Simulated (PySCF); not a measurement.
Gas-phase reaction: 2 TaCl5 + 2 NH3 = 2 TaCl4NH2 + H2 + 2 Cl

Method: PySCF energies plus ideal-gas RRHO corrections (1 bar). † marks an energy on the PBE0/def2-TZVP geometry and frequencies. MP2 and CCSD(T) freeze the core. Open shells (unrestricted): Cl (multiplicity 2, electronic degeneracy 6); the rest are closed-shell singlets. Spin-orbit splitting is ignored; it lowers the true energy and changes the entropy of Cl. Ta: scalar-relativistic def2 core potential, no spin-orbit coupling. TaCl4NH2: computed as isolated molecules; such fragments, hydroxides, amides, oligomers or adducts are transient or little studied in the gas. MP2 isn't extrapolated to the basis-set limit; its ΔH°(298 K) is 414.5 kJ in def2-SVP and 472.4 kJ in def2-TZVPP. CCSD(T) isn't extrapolated to the basis-set limit. The harmonic model lacks anharmonicity and excited electronic states, which grow with temperature; levels with a mode under 35 cm⁻¹ are left out. Soft modes under 120 cm⁻¹ make the harmonic entropy rough for TaCl5, TaCl4NH2.

```
level              ΔE electronic, kJ  ΔH°(298 K), kJ  ΔS°(298 K), J/K  ΔG°(1000 K), kJ
-----------------  -----------------  --------------  ---------------  ---------------
CCSD(T)/def2-SVP†                412             390               92              283
M06-2X/def2-TZVP†                455             433               92              326
MP2/def2-SVP†                    437             414               92              308
MP2/def2-TZVPP†                  495             472               92              365
PBE/def2-TZVP†                   507             485               92              378
r2SCAN/def2-TZVP†                489             466               92              359
```
ΔH° is lowest at CCSD(T)/def2-SVP† and highest at PBE/def2-TZVP†. No reference value is set beside these.
